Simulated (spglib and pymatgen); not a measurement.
# Nd$_{5}$Te$_{2}$Cl$_{3}$O$_{10}$: one structure

Nd5Te2Cl3O10: monoclinic, a = 12.8155 Å, b = 5.7083 Å, c = 10.2441 Å, α = 90.00°, β = 90.35°, γ = 90.00°.

Problem. Give the spacings of the planes (2 3 -2) and (-1 0 3) and the angle between them.

Solution. d(2 3 -2) = 1.719 Å, d(-1 0 3) = 3.305 Å, angle between normals 113.1°; both lie in the zone [9 -4 3].

Problem. Compute d for (2 0 -1) and (2 -1 -1) and their interplanar angle.

Solution. d(2 0 -1) = 5.447 Å, d(2 -1 -1) = 3.941 Å, angle between normals 43.7°; both lie in the zone [-1 0 -2].

Problem. Compute d for (-1 2 1) and (230) and their interplanar angle.

Solution. d(-1 2 1) = 2.689 Å, d(230) = 1.824 Å, angle between normals 32.4°; both lie in the zone [-3 2 -7].

Structure: Materials Project mp-560170, relaxed with DFT. Worked out with spglib and pymatgen to 0.01 Å.
